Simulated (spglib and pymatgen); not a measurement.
Total pair distribution g(r) of the ideal crystal, all pairs weighted alike, broadened by a Gaussian of σ = 0.08 Å:

```json
[
 {"r (Å)": "2.5", "g(r)": "0.00"},
 {"r (Å)": "2.6", "g(r)": "0.01"},
 {"r (Å)": "2.7", "g(r)": "0.34"},
 {"r (Å)": "2.8", "g(r)": "2.20"},
 {"r (Å)": "2.9", "g(r)": "3.52"},
 {"r (Å)": "3.0", "g(r)": "1.41"},
 {"r (Å)": "3.1", "g(r)": "0.22"},
 {"r (Å)": "3.2", "g(r)": "0.55"},
 {"r (Å)": "3.3", "g(r)": "0.90"},
 {"r (Å)": "3.4", "g(r)": "1.25"},
 {"r (Å)": "3.5", "g(r)": "2.63"},
 {"r (Å)": "3.6", "g(r)": "2.86"},
 {"r (Å)": "3.7", "g(r)": "2.17"},
 {"r (Å)": "3.8", "g(r)": "0.94"},
 {"r (Å)": "3.9", "g(r)": "0.78"},
 {"r (Å)": "4.0", "g(r)": "1.87"},
 {"r (Å)": "4.1", "g(r)": "1.63"},
 {"r (Å)": "4.2", "g(r)": "0.48"},
 {"r (Å)": "4.3", "g(r)": "0.06"},
 {"r (Å)": "4.4", "g(r)": "0.02"},
 {"r (Å)": "4.5", "g(r)": "0.16"},
 {"r (Å)": "4.6", "g(r)": "0.47"},
 {"r (Å)": "4.7", "g(r)": "0.75"},
 {"r (Å)": "4.8", "g(r)": "1.11"},
 {"r (Å)": "4.9", "g(r)": "2.16"},
 {"r (Å)": "5.0", "g(r)": "2.35"},
 {"r (Å)": "5.1", "g(r)": "0.95"},
 {"r (Å)": "5.2", "g(r)": "0.19"},
 {"r (Å)": "5.3", "g(r)": "0.24"},
 {"r (Å)": "5.4", "g(r)": "0.27"},
 {"r (Å)": "5.5", "g(r)": "0.10"},
 {"r (Å)": "5.6", "g(r)": "0.40"},
 {"r (Å)": "5.7", "g(r)": "1.34"},
 {"r (Å)": "5.8", "g(r)": "1.30"},
 {"r (Å)": "5.9", "g(r)": "0.93"},
 {"r (Å)": "6.0", "g(r)": "1.04"}
]
```

Problem. To which candidate does the pair distribution belong?
A. SnHgF6, R-3, hexagonal axes (No. 148), a = b = 5.2298 Å, c = 15.2984 Å, α = β = 90.00°, γ = 120.00°
B. Sr(SnHg)2, C2/m (No. 12), a = 12.8849 Å, b = 4.9506 Å, c = 10.1160 Å, α = γ = 90.00°, β = 118.10°
C. Sr2SnO4, Cmce (No. 64), a = 5.7240 Å, b = 12.5671 Å, c = 5.8137 Å, α = β = γ = 90.00°
D. SrSn3Pd, I4mm (No. 107), a = b = 4.8054 Å, c = 11.4226 Å, α = β = γ = 90.00°

Solution. B, Sr(SnHg)2, C2/m (No. 12), a = 12.8849 Å, b = 4.9506 Å, c = 10.1160 Å, α = γ = 90.00°, β = 118.10°

Other candidates: SrSn3Pd, DFT-relaxed, Materials Project mp-30834; Sr2SnO4, DFT-relaxed, Materials Project mp-4941; SnHgF6, DFT-relaxed, Materials Project mp-36508.

Coordinates from mp-1078257 of the Materials Project (computed, not measured). (spglib and pymatgen; tolerance 0.01 Å.)
